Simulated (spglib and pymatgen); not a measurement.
Space group P-3m1 (No. 164); a = b = 6.298 Å, c = 5.103 Å, α = β = 90.00°, γ = 120.00°

```
atom  site  symmetry       x       y       z
----  ----  --------  ------  ------  ------
Cs      2d       3m.  0.3333  0.6667  0.2287
Li      1a      -3m.  0.0000  0.0000  0.0000
Al      1b      -3m.  0.0000  0.0000  0.5000
F       6i       .m.  0.2683  0.1341  0.2819
```

Question: What layers does a cut along (012) meet, and what is the surface unit cell?

Answer: Surface mesh 6.298 Å × 12.043 Å, angle 90.0°, area 75.85 Å². The stacking repeats (up to a lateral shift) every 2.311 Å. Layers (atoms within 0.1 Å grouped), per mesh:

| layer | height (Å) | atoms | formal charge | gap to next (Å) |
|---|---|---|---|---|
| 1 | 0.01 | F3 | -3 | 0.41 |
| 2 | 0.41 | Cs | +1 | 0.29 |
| 3 | 0.70 | Al Li | +4 | 0.29 |
| 4 | 0.98 | Cs | +1 | 0.41 |
| 5 | 1.39 | F3 | -3 | 0.93 |

With formal charges Cs +1, Li +1, Al +3, F -1: the layers are charged, but a repeat unit that starts at layer 1 has no dipole, Tasker type II (non-polar for that cut).

Coordinates from mp-1206808 of the Materials Project (computed, not measured). Worked out with spglib and pymatgen to 0.01 Å.
